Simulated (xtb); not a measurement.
Al(Cl)(H)(SH) (AlClH2S), SMILES [Cl][AlH][SH]. All values are semi-empirical tight-binding results from xtb (GFN2-xTB unless named), good for trends rather than for accurate numbers. Geometry optimised at GFN2-xTB. The values are those of a single conformer.

For metal compounds this method's bond lengths and energies can be far off.

Computed properties:
```json
{
 "point_group_as_xtb_finds_it": "Cs",
 "orbital_gap": "4.17 eV",
 "zero_point_energy": "10.2 kcal/mol",
 "G − E(el) at 298.15 K (modified RRHO)": "-8.1 kcal/mol"
}
```
